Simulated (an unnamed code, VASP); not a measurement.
# Cross-check of GeBrCl (1T-GeClBr, 1 layer) between VASP and the unnamed code

Aim: how closely do two programs agree when they are given the same cell, functional and k mesh? Of the first pair: The structure shown is the start of the unnamed-code relaxation below; VASP solves that cell, so the two are compared at the walk's first step.

Program: the unnamed code. Level of theory: plane waves, with VASP 6.6.1 beside it; PBE. Results are calculated unless marked as measured.

### Step 1. Starting point

The cell holds 3 atoms: 1 Br, 1 Ge and 1 Cl. Cell: a = 3.164 Å, b = 3.164 Å, c = 24.684 Å, α = 90.0°, β = 90.0°, γ = 120.0°. Vacuum lies along c.

### Step 2. The unnamed code: relaxation, PBE

The unnamed code runs on its default PAW (the set named soft_2) files.

The two programs are compared at the cell with which this relaxation starts, whose forces are those of its first step.

The input, input.yaml:

```yaml
crystal:
  lattice:
    - [3.16364, 0.0, 0.0]
    - [-1.58182, 2.7397926084, 0.0]
    - [0.0, 0.0, 24.6844938982]
  atoms:
    - { symbol: Br, position: [0.6666666667, 0.3333333333, 0.4456238822] }
    - { symbol: Ge, position: [0.0, 0.0, 0.5061661163] }
    - { symbol: Cl, position: [0.3333333333, 0.6666666667, 0.5543761178] }
kpoints:
  mp_grid: { grid: [12, 12, 1] }
hamiltonian:
  xc: pbe
scf:
  occupations: { method: fermi_dirac, width: 0.05 }
  convergence: { dr2_threshold: 1.0e-08 }
efield:
  axis: 3
  dipole_correction: true
  ramp_position: 0.97
  ramp_width: 0.04
relax:
  f_tol: 0.01
  cell: { fix: [c, alpha, beta] }
output:
  write_potential: true
  write_density: true
  volumetric_format: npy
```

Command:

```
$ dft run input.yaml --threads 4 --pin off --max-ram 8192MiB --backend cpu --events-out ev --progress --plain --runs-dir out
```

Numbers of over 12 decimals in the logs are rounded to 6 here.

The log of the run:

```text
Warning: relax.cell: scf.convergence.dr2_threshold = 1e-8 eV is looser than the 3e-10 eV advised for a relaxation that steers and ends on the stress (1e-10 eV for each atom of the cell: 3). What an SCF threshold leaves in a stress goes as its square root, and in the free energy as the threshold itself, and one threshold admits the most on a small cell: [figures from the program's tests cut] Set scf.convergence.dr2_threshold to 3e-10 eV or tighter. The threshold is an SCF's pass mark: one that does not reach it within its budget of iterations ends unconverged, or closes short of it on a stop that the run arms, and scf.convergence.dr2_threshold's page says what that costs each kind of run
Engine: dft, aarch64-unknown-linux-gnu
Pseudopotentials: kind: paw
Pseudopotential: Br, paw, valence charge 7, recommended cutoff 420 eV (normal), Br.paw
Pseudopotential: Ge, paw, valence charge 14, recommended cutoff 420 eV (normal), Ge.paw
Pseudopotential: Cl, paw, valence charge 7, recommended cutoff 420 eV (normal), Cl.paw
Functional definition: PBE
  parameter kappa = 0.804
  parameter beta = 0.066725
  exchange = pbe_x(kappa = kappa, mu = beta*pi^2/3)
  correlation = pbe_c(beta = beta)
Crystal: 3 atoms, lattice volume = 213.958 Å³
Basis set: ecut = 420 eV, 4139 PW (Γ), exchange–correlation on 48×48×360 points (8 copies of the dense FFT grid, shifted against one another)
Bands: 18, of which v1, the nominal top of the filled ones, is band 14 counted from 1 (13 counted from 0)
Symmetry: 6 space group operations
Space group: P3m1 (ITA 156), of the structure as read, at distance tolerance 6.0e-5 Å
k-points: 19 of 144 (time reversal used)
Non-local potential: Br, projectors of the file, l = 0: 2, l = 1: 2, l = 2: 2
Non-local potential: Ge, projectors of the file, l = 0: 2, l = 1: 2, l = 2: 3, l = 3: 1
Non-local potential: Cl, projectors of the file, l = 0: 2, l = 1: 2, l = 2: 2
PAW form: soft (Blöchl's): semilocal exchange-correlation on the pseudo side does not see the compensation charge
PAW one-centre angular grid: Br, 110 points (default); XC on 64 Gauss nodes
PAW one-centre angular grid: Ge, 590 points (default); XC on 64 Gauss nodes
PAW one-centre angular grid: Cl, 110 points (default); XC on 64 Gauss nodes
Initial density: superposition of atomic densities (neutral atoms: chi_scale 0, normalization atom), corrected by the library's trained network
Initial wavefunctions: pseudopotential atomic-orbital guess
Functional: x = pbe(κ = 0.804, μ = 0.219515), c = pbe(β = 0.066725)
SCF iter   1: F=—  HF=-8154.057408 eV  |F-HF|=—  |Δ(HF+E_count)|=         —  Δρ=3.00e-3  dr2=2.16e-2  ethr=1.77e-3  p=0.005 e·Å  D=4.33e-3 V/Å  ΔV_dip=-0.11 eV  dr2_dipole=4.85e-5  V_vac-E_F(+/−)=1.84/1.95 eV  ⟨swp⟩=10.9  Hψ=2646  notcnv=0
efield: sawtooth ramp at fractional position 0.9700 (set: `efield.ramp_position`, or a place that a band, a saddle search or an elastic batch's reference lends), width 0.0400; the density the first Hamiltonian is built on has a dipole p = 0.005 e·Å; the dipole correction subtracts the counter field D = 4.33e-3 V/Å, which shifts the + side's vacuum level by -0.11 eV against the − side's; the planar-averaged density in the ramp window peaks in size at 7.1e-6 e/Å³
preconditioner: auto → none  [insulator: Δε(μ)=1.331 eV  Ē_g=12.402 eV  σ=0.050 eV  W_gap=1.00  n_scr=14 (ndim 8)  ℏωp=10.6 eV  f_vac=0.741  D(μ)=0.00/eV (n_scr^D=0)  ε∞_Penn≈1.7]
SCF iter   2: F=—  HF=-8154.056854 eV  |F-HF|=—  |Δ(HF+E_count)|=   5.53e-4  Δρ=1.73e-3  dr2=1.40e-2  ethr=7.70e-5  p=-0.000 e·Å  D=-2.01e-4 V/Å  ΔV_dip=0.00 eV  dr2_dipole=2.12e-3  V_vac-E_F(+/−)=2.14/2.14 eV  ⟨swp⟩=2.7  Hψ=865  notcnv=0
SCF iter   3: F=—  HF=-8154.062164 eV  |F-HF|=—  |Δ(HF+E_count)|=   5.31e-3  Δρ=1.90e-3  dr2=5.91e-2  ethr=5.01e-5  p=0.025 e·Å  D=2.08e-2 V/Å  ΔV_dip=-0.51 eV  dr2_dipole=1.07e-2  V_vac-E_F(+/−)=1.85/2.37 eV  ⟨swp⟩=3.5  Hψ=712  notcnv=0  recentre
SCF iter   4: F=—  HF=-8154.056164 eV  |F-HF|=—  |Δ(HF+E_count)|=   6.00e-3  Δρ=8.32e-4  dr2=3.41e-3  ethr=5.01e-5  p=0.006 e·Å  D=4.83e-3 V/Å  ΔV_dip=-0.12 eV  dr2_dipole=6.86e-4  V_vac-E_F(+/−)=2.04/2.16 eV  ⟨swp⟩=2.8  Hψ=570  notcnv=0
SCF iter   5: F=—  HF=-8154.056690 eV  |F-HF|=—  |Δ(HF+E_count)|=   5.26e-4  Δρ=2.80e-4  dr2=9.54e-5  ethr=1.22e-5  p=0.012 e·Å  D=9.94e-3 V/Å  ΔV_dip=-0.25 eV  dr2_dipole=4.85e-7  V_vac-E_F(+/−)=2.03/2.28 eV  ⟨swp⟩=2.4  Hψ=524  notcnv=0
SCF iter   6: F=—  HF=-8154.056835 eV  |F-HF|=—  |Δ(HF+E_count)|=   1.45e-4  Δρ=6.36e-5  dr2=1.11e-5  ethr=3.41e-7  p=0.013 e·Å  D=1.11e-2 V/Å  ΔV_dip=-0.27 eV  dr2_dipole=7.70e-9  V_vac-E_F(+/−)=2.03/2.31 eV  ⟨swp⟩=2.3  Hψ=675  notcnv=0
[...]
SCF 12 converged in 7 iterations: F = -8159.683419 eV  dr2 = 3.82e-9
relax step  12: F+E_penalty+E_count = -8159.68341908 eV  Δ(F+E_penalty+E_count) = -5.907e-3 eV  max|allowed force component| = 9.132e-4 eV/Å  Δτ_max = 0.0182 Å  P = -0.005 GPa  Ω = 343.466 Å³  energy of the carried Pulay correction = -1.043e-3 eV  fix = [c, alpha, beta]  reactions: c +0.003 GPa  (7 SCF iters, accepted)
iter 1 solved again at ethr=8.13e-7 eV; its pass at ethr=3.10e-3 eV (dr2=2.28e-4 eV) is discarded
SCF iter   1: F=—  HF=-8159.655363 eV  |F-HF|=—  |Δ(HF+E_count)|=         —  Δρ=5.99e-4  dr2=3.80e-5  ethr=8.13e-7  p=-0.021 e·Å  D=-1.13e-2 V/Å  ΔV_dip=0.28 eV  dr2_dipole=8.68e-8  V_vac-E_F(+/−)=5.64/5.36 eV  ⟨swp⟩=3.1  Hψ=3162  notcnv=0
efield: sawtooth ramp at fractional position 0.9700 (set: `efield.ramp_position`, or a place that a band, a saddle search or an elastic batch's reference lends), width 0.0400; the density the first Hamiltonian is built on has a dipole p = -0.021 e·Å; the dipole correction subtracts the counter field D = -1.13e-2 V/Å, which shifts the + side's vacuum level by +0.28 eV against the − side's; the planar-averaged density in the ramp window peaks in size at 6.2e-6 e/Å³
preconditioner: auto → none  [insulator: Δε(μ)=2.524 eV  Ē_g=9.994 eV  σ=0.050 eV  W_gap=1.00  n_scr=14 (ndim 8)  ℏωp=8.5 eV  f_vac=0.734  D(μ)=0.00/eV (n_scr^D=0)  ε∞_Penn≈1.7]
SCF iter   2: F=—  HF=-8159.675027 eV  |F-HF|=—  |Δ(HF+E_count)|=   1.97e-2  Δρ=3.01e-4  dr2=2.39e-5  ethr=1.36e-7  p=-0.021 e·Å  D=-1.11e-2 V/Å  ΔV_dip=0.27 eV  dr2_dipole=8.58e-7  V_vac-E_F(+/−)=5.65/5.37 eV  ⟨swp⟩=2.3  Hψ=595  notcnv=0
SCF iter   3: F=—  HF=-8159.680610 eV  |F-HF|=—  |Δ(HF+E_count)|=   5.58e-3  Δρ=1.73e-4  dr2=2.19e-5  ethr=8.54e-8  p=-0.022 e·Å  D=-1.15e-2 V/Å  ΔV_dip=0.28 eV  dr2_dipole=3.38e-6  V_vac-E_F(+/−)=5.65/5.36 eV  ⟨swp⟩=2.0  Hψ=523  notcnv=0
SCF iter   4: F=—  HF=-8159.683109 eV  |F-HF|=—  |Δ(HF+E_count)|=   2.50e-3  Δρ=8.67e-5  dr2=1.93e-5  ethr=7.82e-8  p=-0.021 e·Å  D=-1.10e-2 V/Å  ΔV_dip=0.27 eV  dr2_dipole=3.28e-6  V_vac-E_F(+/−)=5.64/5.37 eV  ⟨swp⟩=2.0  Hψ=488  notcnv=0
SCF iter   5: F=—  HF=-8159.683782 eV  |F-HF|=—  |Δ(HF+E_count)|=   6.73e-4  Δρ=4.29e-5  dr2=2.01e-6  ethr=6.89e-8  p=-0.021 e·Å  D=-1.12e-2 V/Å  ΔV_dip=0.28 eV  dr2_dipole=3.11e-7  V_vac-E_F(+/−)=5.64/5.37 eV  ⟨swp⟩=1.2  Hψ=351  notcnv=0
SCF iter   6: F=—  HF=-8159.684093 eV  |F-HF|=—  |Δ(HF+E_count)|=   3.11e-4  Δρ=1.02e-5  dr2=7.16e-8  ethr=7.19e-9  p=-0.021 e·Å  D=-1.13e-2 V/Å  ΔV_dip=0.28 eV  dr2_dipole=6.19e-9  V_vac-E_F(+/−)=5.64/5.37 eV  ⟨swp⟩=2.0  Hψ=471  notcnv=0
SCF iter   7: F=-8159.684128 eV  HF=-8159.684125 eV  |F-HF|=2.22e-6  |Δ(HF+E_count)|=   3.23e-5  Δρ=1.69e-6  dr2=2.32e-9  ethr=3.57e-11  p=-0.021 e·Å  D=-1.13e-2 V/Å  ΔV_dip=0.28 eV  dr2_dipole=5.57e-11  V_vac-E_F(+/−)=5.64/5.37 eV  ⟨swp⟩=11.5  Hψ=2839  notcnv=0
SCF 13 converged in 7 iterations: F = -8159.684128 eV  dr2 = 2.32e-9
relax step  13: F+E_penalty+E_count = -8159.68412771 eV  Δ(F+E_penalty+E_count) = -7.086e-4 eV  max|allowed force component| = 1.025e-3 eV/Å  Δτ_max = 0.0000 Å  P = -0.007 GPa  Ω = 343.466 Å³  fix = [c, alpha, beta]  reactions: c -0.001 GPa  stress off target by 9.89e-3 GPa on what of the cell is left free  SCF on the basis re-selected at this cell (its energy is not comparable with the rows above)  (7 SCF iters)
basis re-selected at this cell: Δ(F+E_penalty+E_count) = -7.086e-4 eV, ΔP = -0.002 GPa vs the last step (what re-selecting the basis moved, of the pressure what is left beyond the Pulay correction that the steps carried, after the strain that the cell walked since its last selection, with what the two solves' SCF thresholds leave and, on support functions, any second-order correction that the steps lacked; it is no m [...]
WARN: The input density's exchange-correlation potential varies sharply where the density is thin. Do not read a vacuum level from v_tot or v_xc, or from such a field of the output density. On a cell that repeats whose density bears no net charge and no dipole along the vacuum's axis use v_es (v_loc + v_h of the components); under efield.dipole_correction with no amplitude use v_es + v_field, which holds any external [...]
SCF converged after 7 iterations
Free energy (F): -8159.684128 eV
Harris-Foulkes:  -8159.684125 eV  (|F-HF|=2.22e-6)
Internal energy: -8159.684128 eV  (E = F + TS)
E sigma→0 (E₀):  -8159.684128 eV
Fermi energy:    -3.085035 eV
Dipole field:    D = -0.011291 V/Å  (p = -0.021432 e·Å, saw-weighted, corrected)
Work function:   Φ+ = 5.6441 eV   Φ− = 5.3653 eV
Levels:          The Fermi level and band energies are counted from a zero that moves with the ramp; work functions are not
--- Per-component energies (eV) ---
  E_band       = -454.027344
  E_kinetic    = 400.361164
  E_local      = -17548.575192  (includes V_loc(G=0)·N_el)
  E_nonlocal   = 510.064749
  E_hartree    = 8388.818384
  E_xc         = -445.292152
  E_vxc        = -287.252089  (∫ρ·V_xc dr)
  E_paw        = -4917.647469  (= ΣΔE_a)
  E_vpaw       = -306.363488  (= ΣTr[D̂ρ^β])
  E_aug_tail   = 0.000373  (compensation charges beyond the density's cutoff)
  E_efield     = 0.000121  (sawtooth field / dipole correction)
  E_vefield    = 0.100116  (∫n·V_field dr)
  E_ewald      = 5452.585895
  E_smearing   = -0.000000  (= −TS)
  E_closure    = 0.000000  (closes the sum)
  Σ components = -8159.684128   (vs F -8159.684128, Δ=0.00e0)
--- Forces (eV/Å), atoms counted from 1 ---
  atom   1  Br     0.00000000    -0.00000000     0.00038598
  atom   2  Ge    -0.00000000    -0.00000000     0.00063875
  atom   3  Cl     0.00000000     0.00000000    -0.00102495
  max |Σ_I F_I| component: 2.15e-7 eV/Å
--- Stress (GPa, compression-positive) ---
       -0.009886       0.000000      -0.000000
        0.000000      -0.009886      -0.000000
        0.000000      -0.000000      -0.000960
  P = ⅓ Tr σ = -0.0069 GPa (-0.069 kbar)
--- Band table (eV; the first three rows and the last of 19) ---
  k-point 0: bands = [... 10 lower, -5.9691, -5.4987, -5.4987, -4.9820, -1.9039, -0.6075, -0.6075, 1.8191]
  k-point 1: bands = [... 10 lower, -5.9585, -5.7615, -5.5118, -4.7612, -1.6749, -0.6664, -0.5320, 1.9276]
  k-point 2: bands = [... 10 lower, -6.2103, -5.9184, -5.5543, -4.5336, -1.3108, -0.5594, -0.3422, 2.1724]
  k-point 18: bands = [... 10 lower, -7.3536, -6.0091, -5.8870, -4.4266, -0.0635, 0.1307, 0.4359, 4.1086]
--- Relaxed structure (11 steps of the walk, 11 accepted, 2 SCFs on fresh bases) ---
  F+E_penalty+E_count = -8159.68412771 eV   max|allowed force component| = 1.025e-3 eV/Å   (the final SCF, on the basis selected at the relaxed cell)
  cell:  # Å, volume = 343.4663 Å³
    - [4.008341, 0, 0]
    - [-2.004170, 3.471325, 0]
    - [0, 0, 24.6844938982]
  atoms:
    - { symbol: Br, position: [0.666667, 0.333333, 0.438434] }
    - { symbol: Ge, position: [0, 0, 0.505024] }
    - { symbol: Cl, position: [0.333333, 0.666667, 0.562708] }
```

Run time: 23 s. Hardware: 4 threads of Arm Neoverse V2, shared host; peak memory 0.62 GiB.

### Step 3. VASP: single point, PBE, start cell, pair 1

The same cell, functional, mesh and smearing now go to VASP, with its own data sets.

Lines of VASP's logs that name or quote its potential files are left out.

The input, INCAR:

```
SYSTEM = GeBrCl
PREC = Accurate
ENCUT = 410
EDIFF = 1E-06
NELM = 120
ISMEAR = -1
SIGMA = 0.05
LREAL = .FALSE.
ALGO = Normal
GGA = PE
NBANDS = 20
LORBIT = 11
LWAVE = .FALSE.
LCHARG = .FALSE.
ISIF = 2
LDIPOL = .TRUE.
IDIPOL = 3
DIPOL = 0.5 0.5 0.502
LVHAR = .TRUE.
LASPH = .TRUE.
GGA_COMPAT = .FALSE.
EFERMI = MIDGAP
NELMDL = -8
```

The input, POSCAR:

```
GeBrCl
1.0
    3.1636400000      0.0000000000      0.0000000000
   -1.5818200000      2.7397930000      0.0000000000
    0.0000000000      0.0000000000     24.6844940000
Br Ge Cl
1 1 1
Direct
    0.6666666058      0.3333332117      0.4456238803
    0.0000000000      0.0000000000      0.5061660976
    0.3333332117      0.6666664233      0.5543761197
```

The input, KPOINTS:

```
Automatic mesh
0
Gamma
12 12 1
0 0 0
```

Potentials, in the order of the species: Br, Ge_d and Cl (PBE family, release 64).

Command:

```
$ mpirun -np 1 vasp_std
```

The log of the run:

```text
[banner, memory and clock lines left out]
running    1 mpi-ranks, on    1 nodes
 distrk:  each k-point on    1 cores,    1 groups
 distr:  one band on    1 cores,    1 groups

 POSCAR found type information on POSCAR BrGeCl
 POSCAR found :  3 types and       3 ions
 LDA part: xc-table for (Slater+PW92), standard interpolation
 POSCAR, INCAR and KPOINTS ok, starting setup
 FFT: planning ... GRIDC
 FFT: planning ... GRID_SOFT
 FFT: planning ... GRID
 WAVECAR not read
 entering main loop
       N       E                     dE             d eps       ncg     rms          rms(c)
DAV:   1     0.257104987003E+03    0.25710E+03   -0.11515E+04   824   0.135E+03
DAV:   2     0.327308499993E+02   -0.22437E+03   -0.21704E+03   984   0.331E+02
DAV:   3    -0.321849766743E+01   -0.35949E+02   -0.35229E+02  1052   0.132E+02
DAV:   4    -0.448491751987E+01   -0.12664E+01   -0.12616E+01  1060   0.301E+01
DAV:   5    -0.452562825654E+01   -0.40711E-01   -0.40704E-01  1140   0.490E+00
DAV:   6    -0.452619512666E+01   -0.56687E-03   -0.56684E-03  1180   0.473E-01
DAV:   7    -0.452621485646E+01   -0.19730E-04   -0.19730E-04  1204   0.779E-02
DAV:   8    -0.452621583891E+01   -0.98246E-06   -0.98247E-06  1176   0.158E-02    0.202E+01
DAV:   9    -0.438578753722E+01    0.14043E+00   -0.23116E-01  1000   0.493E+00    0.118E+01
DAV:  10    -0.436295401676E+01    0.22834E-01   -0.22960E-01  1044   0.359E+00    0.792E-01
DAV:  11    -0.435875694932E+01    0.41971E-02   -0.31170E-02   984   0.165E+00    0.289E-01
DAV:  12    -0.435867917353E+01    0.77776E-04   -0.17232E-03  1072   0.431E-01    0.902E-02
DAV:  13    -0.435855889009E+01    0.12028E-03   -0.25814E-04  1040   0.198E-01    0.239E-02
DAV:  14    -0.435850922192E+01    0.49668E-04   -0.48649E-05  1120   0.567E-02    0.124E-02
DAV:  15    -0.435849184601E+01    0.17376E-04   -0.27927E-05  1024   0.271E-02    0.875E-03
DAV:  16    -0.435854703877E+01   -0.55193E-04   -0.15832E-05   912   0.157E-02    0.553E-03
DAV:  17    -0.435864974934E+01   -0.10271E-03   -0.13982E-05   796   0.142E-02    0.272E-03
DAV:  18    -0.435869738793E+01   -0.47639E-04   -0.46373E-06   848   0.823E-03    0.193E-03
DAV:  19    -0.435874155972E+01   -0.44172E-04   -0.30184E-06   796   0.582E-03    0.142E-03
DAV:  20    -0.435875800582E+01   -0.16446E-04   -0.53018E-07   888   0.357E-03    0.110E-03
DAV:  21    -0.435876795969E+01   -0.99539E-05   -0.29818E-07   836   0.155E-03    0.693E-04
DAV:  22    -0.435877218200E+01   -0.42223E-05   -0.17878E-07   824   0.133E-03    0.376E-04
DAV:  23    -0.435877380784E+01   -0.16258E-05   -0.52854E-08   768   0.797E-04    0.128E-04
DAV:  24    -0.435877423907E+01   -0.43124E-06   -0.12810E-08   756   0.398E-04
   1 F= -.43587742E+01 E0= -.43587742E+01  d E =-.106871E-06
```

(Part 1 of 2 ends here.)

[Lines on the potential files, build, host, timing and source positions are cut from VASP's logs without a mark.]

[Logs are printed without paths, hosts, clocks, repeated set-up lines and the standing remarks that a program may print on its own settings, such as how far it seeks lower states.]

[Hosts, paths, dates, database ids (printed as entryN), source tags and the programs' standing remarks are cut or masked in the printed files.]

[VASP runs that did not converge can be left out without a line of their own.]
